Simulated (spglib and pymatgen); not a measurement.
A powder of Ba(ZnGe)$_{2}$ is tetragonal.

Simulated powder pattern, Ag Kα, λ = 0.560885 Å (kinematic, ideal powder, no thermal factors, no anomalous dispersion; the 18 strongest lines at most, above 1 %, up to 2θ = 30°):

```
2θ (°)  I/Imax (%)
------  ----------
10.01           19
11.60           75
11.74          100
14.17           72
15.85           15
16.91           29
18.35           43
20.09           27
21.02           18
22.13           26
23.26           11
23.33           29
24.66          7.1
26.37          7.6
27.34           13
28.55           17
28.56          8.7
29.23           13
```

Index the lines and give the lattice centring and cell parameters.

Centring I, a = b = 4.547 Å, c = 10.505 Å, α = β = γ = 90.00°. Lines: 10.01° (110), 11.60° (103), 11.74° (112), 14.17° (200), 15.85° (114), 16.91° (105), 18.35° (213), 20.09° (220), 21.02° (116)+(222), 22.13° (215), 23.26° (303), 23.33° (312)+(206), 24.66° (008), 26.37° (305), 27.34° (323), 28.55° (208), 28.56° (400), 29.23° (316). The structure behind the pattern has space group I4/mmm (No. 139); the lines alone need not fix it.

Coordinates from mp-1206924 of the Materials Project (computed, not measured). By spglib and pymatgen, symprec 0.01 Å.
